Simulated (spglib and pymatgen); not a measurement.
Space group I4/mmm (No. 139); a = b = 4.298 Å, c = 10.610 Å, α = β = γ = 90.00°

| atom | site | symmetry | x | y | z |
|---|---|---|---|---|---|
| Eu | 2a | 4/mmm | 0.0000 | 0.0000 | 0.0000 |
| Zn | 4d | -4m2 | 0.0000 | 0.5000 | 0.2500 |
| Ge | 4e | 4mm | 0.0000 | 0.0000 | 0.3813 |

Problem. Which reflections appear in the electron diffraction pattern down [210]?

Solution. one of each Friedel pair, out to 0.94 1/Å (kinematic intensities, thin crystal, no double diffraction; above 0.5 % of the strongest):

```json
[
 {"hkl": "002", "g (1/Å)": "0.188", "d (Å)": "5.305", "I (%)": "2.6"},
 {"hkl": "004", "g (1/Å)": "0.377", "d (Å)": "2.653", "I (%)": "28"},
 {"hkl": "1 -2 1", "g (1/Å)": "0.529", "d (Å)": "1.892", "I (%)": "0.6"},
 {"hkl": "1 -2 -1", "g (1/Å)": "0.529", "d (Å)": "1.892", "I (%)": "0.6"},
 {"hkl": "006", "g (1/Å)": "0.565", "d (Å)": "1.768", "I (%)": "1.7"},
 {"hkl": "1 -2 3", "g (1/Å)": "0.592", "d (Å)": "1.689", "I (%)": "48"},
 {"hkl": "1 -2 -3", "g (1/Å)": "0.592", "d (Å)": "1.689", "I (%)": "48"},
 {"hkl": "1 -2 5", "g (1/Å)": "0.702", "d (Å)": "1.425", "I (%)": "44"},
 {"hkl": "1 -2 -5", "g (1/Å)": "0.702", "d (Å)": "1.425", "I (%)": "44"},
 {"hkl": "008", "g (1/Å)": "0.754", "d (Å)": "1.326", "I (%)": "100"},
 {"hkl": "1 -2 7", "g (1/Å)": "0.840", "d (Å)": "1.190", "I (%)": "1.8"},
 {"hkl": "1 -2 -7", "g (1/Å)": "0.840", "d (Å)": "1.190", "I (%)": "1.8"},
 {"hkl": "0 0 10", "g (1/Å)": "0.942", "d (Å)": "1.061", "I (%)": "0.7"}
]
```

The structure is the DFT-relaxed one (GGA, GGA+U or r2SCAN) of Materials Project entry mp-20771. By spglib and pymatgen, symprec 0.01 Å.
